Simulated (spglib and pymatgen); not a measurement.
```cif
data_Cs8F20Sb4
_chemical_formula_sum 'Cs8 Sb4 F20'
_space_group_name_H-M_alt 'Cmcm'
_space_group_IT_number 63
_space_group_name_Hall '-C 2c 2'
_cell_length_a 6.63560
_cell_length_b 14.19996
_cell_length_c 7.16008
_cell_angle_alpha 90.000
_cell_angle_beta 90.000
_cell_angle_gamma 90.000
loop_
_atom_site_label
_atom_site_type_symbol
_atom_site_symmetry_multiplicity
_atom_site_Wyckoff_symbol
_atom_site_fract_x
_atom_site_fract_y
_atom_site_fract_z
_atom_site_occupancy
Cs1 Cs 4 c 0.00000 0.23955 0.75000 1
Cs2 Cs 4 c 0.00000 0.44158 0.25000 1
Sb1 Sb 4 c 0.00000 0.08813 0.25000 1
F1 F 16 h 0.22264 0.11508 0.05152 1
F2 F 4 c 0.00000 0.22675 0.25000 1
```

Task: Compute the powder pattern for Co Kα radiation (λ = 1.79026 Å).

Result: Simulated powder pattern, Co Kα, λ = 1.79026 Å (kinematic, ideal powder, no thermal factors, no anomalous dispersion; the 30 strongest lines at most, above 1 %, up to 2θ = 90°):

```tsv
2θ (°)	I/Imax (%)	hkl
26.86	7.2	(130)
28.96	27	(002)
30.59	100	(131)
31.30	20	(200)
39.91	3.8	(132)
41.60	3.7	(042)
43.17	34	(202)
43.34	3.8	(240)
44.45	9.5	(060)
46.95	4.3	(061)
52.36	21	(133)
53.92	8.0	(062)
55.27	18	(331)
55.37	7.2	(260)
57.52	2.8	(261)
60.01	5.4	(004)
63.69	12	(262)
65.31	4.9	(400)
69.25	5.9	(204)
71.36	10	(333)
72.98	4.5	(402)
73.23	4.1	(191)
73.32	3.1	(263)
77.66	3.3	(064)
78.77	3.4	(192)
82.44	3.1	(460)
83.65	6.5	(135)
86.09	4.9	(264)
87.79	2.7	(193)
89.63	4.3	(462)
```

Structure: Materials Project mp-1214796, relaxed with DFT. Worked out with spglib and pymatgen to 0.01 Å.
